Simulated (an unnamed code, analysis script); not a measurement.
**Integrating the holding field of a free-standing square Os monolayer, spacing 2.74 Å**

Runs at fixed total moment give both an energy and the field that holds the moment. Check by hand that one is the integral of the other for a free-standing square Os monolayer, spacing 2.74 Å, and predict a withheld energy.

Main program and level: unnamed code; PBEsol, PAW set soft_1 (files made for PBE).

## (1) Starting point

The cell holds 1 atom: 1 Os. Cell: a = 2.740 Å, b = 2.740 Å, c = 14.000 Å, α = 90.0°, β = 90.0°, γ = 90.0°. An idealised lattice of chosen spacing, in vacuum. Vacuum lies along c.

## (2) One of the runs

Input file input.yaml:

```yaml
crystal:
  lattice:
    - [2.74, 0.0, 0.0]
    - [0.0, 2.74, 0.0]
    - [0.0, 0.0, 14.0]
  atoms:
    - { symbol: Os, position: [0.0, 0.0, 0.5], spin: 0.214 }
magnetization:
  spin_polarized: true
  initial_magnetization: 0.214
  spin_locking: { lock_magnetization: hard }
kpoints:
  mp_grid: { grid: [20, 20, 1] }
hamiltonian:
  xc: pbesol
  pseudopotentials: { kind: paw, paw: { folder: soft_1 }, xc_functional: pbe }
scf:
  occupations: { method: fermi_dirac, width: 0.1 }
  max_iter: 120
  convergence: { dr2_threshold: 1.0e-08 }
  lower_state_search: "off"
basis:
  ecutwfc: 420.0
```

Launch:

```console
$ dft run input.yaml --threads 1 --pin off --max-ram 2560MiB --backend cpu --events-out ev --progress --plain --runs-dir out
```

Numbers of over 12 decimals in the logs are rounded to 6 here.

Output:

```text
Engine: dft, aarch64-unknown-linux-gnu
Pseudopotentials: kind: paw
Pseudopotential: Os, paw, valence charge 16, recommended cutoff 420 eV (normal), soft_1/Os.paw
Functional definition: PBEsol
  exchange = pbesol_x
  correlation = pbesol_c
Crystal: 1 atoms, lattice volume = 105.106 Å³
Basis set: ecut = 420 eV, 2107 PW (Γ)
[...]
E_nonlocal   = 202.049987
  E_hartree    = 3087.721226
  E_xc         = -225.403708
  E_vxc        = -236.466158  (∫ρ·V_xc dr)
  E_paw        = -8914.863047  (= ΣΔE_a)
  E_vpaw       = -252.106111  (= ΣTr[D̂ρ^β])
  E_aug_tail   = 0.000454  (compensation charges beyond the density's cutoff)
  E_ewald      = 975.647329
  E_core_change = 0.247998  (= ΣΔE_core)
  E_smearing   = -0.092830  (= −TS)
  E_closure    = 0.000000  (closes the sum)
  Σ components = -11247.995748   (vs F -11247.995748, Δ=0.00e0)
[key lines of the parts left out:]
SCF converged after 10 iterations
Magnetization: 0.2140 μB (8.1070 up, 7.8930 down)
Free energy (F): -11247.995748 eV
Fermi energy:    -1.701435 (↑ -1.717960, ↓ -1.684909) eV
```

Elapsed: 6.7 s, on 1 thread of Arm Neoverse V2, shared host; peak memory 0.39 GiB.

## (3) The table

The runs differ in the fixed total moment M alone. Energies count from a run without spin. The field is B = (E_F↑ − E_F↓)/2μB.

| M (μB a cell) | E (meV a cell) | B (T) |
| --- | --- | --- |
| 0.214 | -1.80 | -285 |
| 0.429 | -6.78 | -492 |
| 0.643 | ? | -488 |
| 0.857 | -17.66 | -195 |
| 1.071 | -16.96 | 346 |
| 1.286 | -8.14 | 1100 |
| 1.5 | 10.60 | 1920 |

Wanted: E at M = 0.643 μB.

## (4) The relation

Moving δN electrons from the down to the up channel costs (E_F↑ − E_F↓) δN and raises M by 2 μB δN, so dE/dM = (E_F↑ − E_F↓)/2μB = B, and one tesla is 0.05788 meV per μB. Between neighbours the trapezoid rule gives ΔE ≈ ½ (B₁ + B₂) ΔM × 0.05788:

| from M | to M | ΔE by the rule (meV) | ΔE of the runs (meV) |
| --- | --- | --- | --- |
| 0.214 | 0.429 | -4.84 | -4.98 |
| 0.429 | 0.643 | -6.07 | ? |
| 0.643 | 0.857 | -4.23 | ? |
| 0.857 | 1.071 | 0.93 | 0.70 |
| 1.071 | 1.286 | 9.00 | 8.82 |
| 1.286 | 1.5 | 18.71 | 18.74 |

So E(0.643) ≈ -6.78 + ½ × (-492 + -488) × 0.214 × 0.05788 = -12.85 meV.

## (5) Where the field vanishes

B changes sign from negative to positive between 0.857 and 1.071 μB, a minimum of E. Linear interpolation puts B = 0 at M = 0.857 + 195 × 0.214 / 541 = 0.934 μB.

## (6) Results

| Property | Result |
| --- | --- |
| predicted energy | -12.9 meV |
| computed energy | -13.1 meV |
| moment at B = 0, by hand and by a free run | 0.934 and 0.945 μB |

What this shows: The rule predicts -12.85 meV, and the run gave -13.14 meV; the trapezoid rule takes B as linear between the points. A free run settled at 0.945 μB, against 0.934 μB by hand. Only parallel starts were used; spin–orbit coupling and spin fluctuations are left out. Energies are free energies at a smearing of 0.1 eV, and with partly filled levels differences shift, at times strongly, as the smearing goes to zero. The cell was taken as built, with atoms unrelaxed. In doubt: the program's search for lower states was switched off, so a lower magnetic state than those reached may exist.

[Logs and program files are shortened in this print: banners, set-up blocks, solver, clock and traceback lines can be left out without a mark of their own.]

[Logs are printed without paths, hosts, clocks, repeated set-up lines and the standing remarks that a program may print on its own settings, such as how far it seeks lower states.]

[Hosts, paths, dates, database ids (printed as entryN), source tags and the programs' standing remarks are cut or masked in the printed files.]
